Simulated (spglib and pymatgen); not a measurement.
**CaP2H4O8 structure problem**

Space group P-1 (No. 2); a = 5.580 Å, b = 7.810 Å, c = 8.381 Å, α = 111.20°, β = 108.54°, γ = 93.67°

| atom | site | symmetry | x | y | z |
|---|---|---|---|---|---|
| Ca | 2i | 1 | 0.1915 | 0.3176 | 0.4198 |
| H | 1c | -1 | 0.0000 | 0.5000 | 0.0000 |
| H | 1f | -1 | 0.5000 | 0.0000 | 0.5000 |
| H | 2i | 1 | 0.1508 | 0.1438 | 0.7808 |
| H | 2i | 1 | 0.2440 | 0.9824 | 0.0014 |
| H | 2i | 1 | 0.4051 | 0.6775 | 0.0623 |
| P | 2i | 1 | 0.1726 | 0.7321 | 0.3132 |
| P | 2i | 1 | 0.5225 | 0.2554 | 0.1571 |
| O | 2i | 1 | 0.5574 | 0.7140 | 0.0300 |
| O | 2i | 1 | 0.7757 | 0.1853 | 0.1842 |
| O | 2i | 1 | 0.2864 | 0.1013 | 0.1186 |
| O | 2i | 1 | 0.5148 | 0.4216 | 0.3188 |
| O | 2i | 1 | 0.0443 | 0.6038 | 0.3753 |
| O | 2i | 1 | 0.1701 | 0.6298 | 0.1153 |
| O | 2i | 1 | 0.5451 | 0.1687 | 0.5557 |
| O | 2i | 1 | 0.0258 | 0.9030 | 0.3158 |

**Question.** List the strongest reflections for Ag Kα radiation (λ = 0.560885 Å).

**Answer.** Simulated powder pattern, Ag Kα, λ = 0.560885 Å (kinematic, ideal powder, no thermal factors, no anomalous dispersion; the 30 strongest lines at most, above 1 %, up to 2θ = 30°):

```
2θ (°)  I/Imax (%)                hkl
------  ----------  -----------------
4.42            23              (001)
4.51            23              (010)
4.88            34           (0 -1 1)
7.32            25           (1 1 -1)
8.15            15           (0 -1 2)
8.44            26           (1 -1 1)
8.72            75           (1 1 -2)
8.75            53           (-1 0 2)
8.85            93        (101)+(002)
9.02           100              (020)
9.76            53           (0 -2 2)
10.24           91           (1 -2 1)
10.78           38           (1 2 -2)
10.86           17           (-1 1 2)
11.24           49              (111)
11.56           16           (-2 0 1)
12.15           30           (-2 1 1)
12.32           21           (1 -2 2)
12.43           54  (-1 0 3)+(0 -3 1)
13.40           28           (1 -3 1)
14.16           15           (-1 2 2)
14.50           15  (-2 0 3)+(1 -3 2)
15.00           15              (022)
15.13           45           (2 2 -1)
16.45           15  (0 -1 4)+(2 -3 0)
17.22           15           (1 3 -4)
17.28           26           (-2 3 1)
17.62           19  (0 -4 3)+(-3 1 1)
18.69           18              (300)
20.32           15     (140)+(0 -2 5)
```

Structure: Materials Project mp-24361, relaxed with DFT. By spglib and pymatgen, symprec 0.01 Å.
